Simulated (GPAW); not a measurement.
# Screening of a field by 1T-MnBrI monolayer, part 2 of 2

Aim: the dipole that a field along the normal induces in 1T-MnBrI monolayer.

GPAW 26.7.0; GPAW, PAW setups; layer in a repeated cell with vacuum, relaxation of atoms and in-plane cell (the session's first sound run).

So far, upper work function (eV): step 3 (the slab's potential) 5.05.

**7. In a field**

Level of this step: GPAW, PAW setups; slab in vacuum (GPAW).

The input, run.py:

```python
import json
import numpy as np
from ase import Atoms
from gpaw import GPAW, PW
from gpaw.external import ConstantElectricField

slab = Atoms(
    ['I', 'Mn', 'Br'],
    positions=[
        [2.02042, 1.16649, 7.00000],
        [-0.00000, -0.00000, 8.71241],
        [0.00000, 2.33298, 10.14763]],
    cell=[[4.04084, -0.0, 0.0], [-2.02042, 3.49947, 0.0], [0.0, 0.0, 17.1476]],
    pbc=[True, True, False],
    magmoms=[0.0, 4.0, 0.0])

slab.calc = GPAW(mode=PW(400), xc='PBE', kpts={'size': (9, 9, 1), 'gamma': True},
                 occupations={'name': 'fermi-dirac', 'width': 0.05}, nbands='160%',
                 convergence={'density': 1e-05}, maxiter=200,
                 poissonsolver={'dipolelayer': 'xy'},
                 external=ConstantElectricField(0.05, [0, 0, 1]),
                 symmetry={'tolerance': 1e-3}, txt='slab.txt')
result = {}
energy = slab.get_potential_energy()
fermi = slab.calc.get_fermi_level()
v = slab.calc.get_electrostatic_potential().mean((0, 1)) - fermi
n = slab.calc.get_pseudo_density().mean((0, 1))
L = slab.cell[2, 2]
z = np.arange(len(v)) * L / len(v)
low, high = slab.positions[:, 2].min(), slab.positions[:, 2].max()
below, above = np.interp([low - 4.8, high + 4.8], z, v)
slopes = [np.interp(x, z, np.gradient(v, z)) for x in (low - 4.8, high + 4.8)]
eps = np.array([[slab.calc.get_eigenvalues(k, s) for k in range(len(slab.calc.get_ibz_k_points()))]
                for s in range(slab.calc.get_number_of_spins())]) - fermi
top, bottom = eps[eps < 0].max(), eps[eps > 0].min()
dipole = slab.get_dipole_moment()[2]
print(f'energy {energy:.4f} eV, Fermi level {fermi:.4f} eV, dipole {dipole:.5f} e A')
print(f'potential 4.8 A off the faces, from the Fermi level: lower {below:.4f} eV, upper {above:.4f} eV')
print(f'slope of the potential there: lower {slopes[0]:.5f}, upper {slopes[1]:.5f} eV/A')
print(f'nearest levels on the mesh: {top:.4f} and {bottom:.4f} eV')
print('magnetic moment', round(slab.get_magnetic_moment(), 3))
result.update(energy=energy, fermi=fermi, dipole=dipole, below=below, above=above, slopes=slopes, edges=[top, bottom],
              z=z.tolist(), v=v.tolist(), n=n.tolist(), positions=slab.positions.tolist(),
              forces=slab.get_forces(apply_constraint=False).tolist(), moments=slab.get_magnetic_moments().tolist())
json.dump(result, open('result.json', 'w'))
```

Launch:

```bash
$ OMP_NUM_THREADS=1 OPENBLAS_NUM_THREADS=1 python run.py
```

Log:

```text
energy -14.5301 eV, Fermi level -1.6197 eV, dipole 0.00332 e A
potential 4.8 A off the faces, from the Fermi level: lower 4.9809 eV, upper 4.9385 eV
slope of the potential there: lower -0.00014, upper 0.00005 eV/A
nearest levels on the mesh: -0.6177 and 0.6597 eV
magnetic moment 5.0
```

Run time: 93 s. Hardware: 1 thread of Intel Xeon 6975P-C (Granite Rapids), shared host; peak memory 0.41 GiB.

Table of electrostatic potential energy of an electron (without an applied field's), less the Fermi level, planar mean by z:

| z (Å) | electrostatic potential energy of an electron (without an applied field's), less the Fermi level, planar mean (eV) |
| --- | --- |
| 0.0 | 4.96 |
| 0.5 | 4.98 |
| 1.0 | 4.98 |
| 1.5 | 4.98 |
| 2.0 | 4.98 |
| 2.5 | 4.98 |
| 3.0 | 4.98 |
| 3.5 | 4.98 |
| 4.0 | 4.97 |
| 4.5 | 4.95 |
| 5.0 | 4.83 |
| 5.5 | 4.31 |
| 6.0 | 2.10 |
| 6.5 | -5.91 |
| 7.0 | -15.5 |
| 7.5 | -7.15 |
| 8.0 | -2.36 |
| 8.5 | -6.27 |
| 9.0 | -5.79 |
| 9.5 | -3.78 |
| 10.0 | -10.2 |
| 10.5 | -5.67 |
| 11.0 | 2.20 |
| 11.5 | 4.38 |
| 12.0 | 4.82 |
| 12.5 | 4.91 |
| 13.0 | 4.93 |
| 13.5 | 4.94 |
| 14.0 | 4.94 |
| 14.5 | 4.94 |
| 15.0 | 4.94 |
| 15.5 | 4.94 |
| 16.0 | 4.94 |
| 16.5 | 4.94 |
| 17.0 | 4.95 |

**8. Field on**

run.py, as its differences from that of step 7:

```diff
@@ -20,3 +20,3 @@
                  poissonsolver={'dipolelayer': 'xy'},
-                 external=ConstantElectricField(0.05, [0, 0, 1]),
+                 external=ConstantElectricField(0.1, [0, 0, 1]),
                  symmetry={'tolerance': 1e-3}, txt='slab.txt')
```

Log:

```text
energy -14.5308 eV, Fermi level -1.6271 eV, dipole 0.02257 e A
potential 4.8 A off the faces, from the Fermi level: lower 5.1139 eV, upper 4.8251 eV
slope of the potential there: lower -0.00015, upper 0.00005 eV/A
nearest levels on the mesh: -0.6204 and 0.6622 eV
magnetic moment 5.0
```

Elapsed: 94 s, on 1 thread; peak memory 0.41 GiB.

The dipole is now 0.0226 e Å, against -0.016 in the run without a field.

**9. In a field**

run.py, as its differences from that of step 8:

```diff
@@ -20,3 +20,3 @@
                  poissonsolver={'dipolelayer': 'xy'},
-                 external=ConstantElectricField(0.1, [0, 0, 1]),
+                 external=ConstantElectricField(0.2, [0, 0, 1]),
                  symmetry={'tolerance': 1e-3}, txt='slab.txt')
```

Log:

```text
energy -14.5350 eV, Fermi level -1.6424 eV, dipole 0.06111 e A
potential 4.8 A off the faces, from the Fermi level: lower 5.3809 eV, upper 4.5989 eV
slope of the potential there: lower -0.00019, upper 0.00004 eV/A
nearest levels on the mesh: -0.6256 and 0.6670 eV
magnetic moment 5.0
```

Wall time 95 s (1 thread); peak memory 0.41 GiB.

The dipole is now 0.0611 e Å, against -0.016 in the run without a field.

**10. In a field**

run.py, as its differences from that of step 9:

```diff
@@ -20,3 +20,3 @@
                  poissonsolver={'dipolelayer': 'xy'},
-                 external=ConstantElectricField(0.2, [0, 0, 1]),
+                 external=ConstantElectricField(0.3, [0, 0, 1]),
                  symmetry={'tolerance': 1e-3}, txt='slab.txt')
```

Log:

```text
energy -14.5430 eV, Fermi level -1.6584 eV, dipole 0.09969 e A
potential 4.8 A off the faces, from the Fermi level: lower 5.6492 eV, upper 4.3736 eV
slope of the potential there: lower -0.00022, upper 0.00004 eV/A
nearest levels on the mesh: -0.6307 and 0.6718 eV
magnetic moment 5.0
```

Run time: 95 s. Hardware: 1 thread; peak memory 0.41 GiB.

The dipole is now 0.0997 e Å, against -0.016 in the run without a field.

**11. The series**

The members are put on one axis.

This step: induced dipole against applied field (GPAW 26.7.0).

Table of dipole along the normal by field:

| field (V/Å) | dipole along the normal (e·Å) |
| --- | --- |
| -0.200 | -0.0929 |
| -0.100 | -0.0544 |
| -0.050 | -0.0352 |
| 0.000 | -0.0159 |
| 0.050 | 0.00332 |
| 0.100 | 0.0226 |
| 0.200 | 0.0611 |
| 0.300 | 0.0997 |

**12. Summary of results**

| Property | Result |
| --- | --- |
| work function, upper and lower face (Fermi level placed in the gap by the smearing) | 5.052 and 4.848 eV |
| ionisation energy from the upper face (highest filled level on the mesh) | 5.67 eV |
| electron affinity from the upper face (lowest empty Kohn-Sham level on the mesh) | 4.39 eV |
| dipole along the normal | -0.0159 e Å |
| induced dipole per field | 0.385 e Å per V/Å |
| out-of-plane polarisability per area, α/(ε0 A) | 4.93 Å |

What this shows: The field induces 0.385 e Å per V/Å, a polarisable thickness α/(ε0 A) of 4.93 Å beside 3.15 Å between the outermost nuclei. A perfect conductor would give the distance between its two image planes; a dielectric of thickness t gives t(1 - 1/ε). The two faces differ by 0.20 eV, the step that the slab's dipole makes (e p/(ε0 A) gives 0.20 eV), so the dipole layer is needed. The levels nearest the Fermi level on the mesh lie 1.27 eV apart, so the slab is gapped there: the smearing puts the Fermi level inside the gap, and from either face the ionisation energy is the work function plus 0.61 eV. Both are Kohn-Sham levels on the mesh, and semilocal gaps are too small, so the affinity tends to come out too large and the ionisation energy too small. The induced dipole is linear in the field over this range. The starting lattice was a guess from atomic radii; the relaxation moved it by 10 %. With elements this heavy, spin-orbit coupling can move band edges by tenths of an eV. The relaxation of atoms and cell ran in a fully periodic cell without the dipole layer, so the atoms of this polar layer felt a small spurious field. One magnetic start was tried; another order may lie lower. The layer's cell and atoms come from the relaxation; spin-orbit coupling and temperature are left out.

[Logs are printed without paths, hosts, clocks, repeated set-up lines and the standing remarks that a program may print on its own settings, such as how far it seeks lower states.]

[Hosts, paths, dates, database ids (printed as entryN), source tags and the programs' standing remarks are cut or masked in the printed files.]
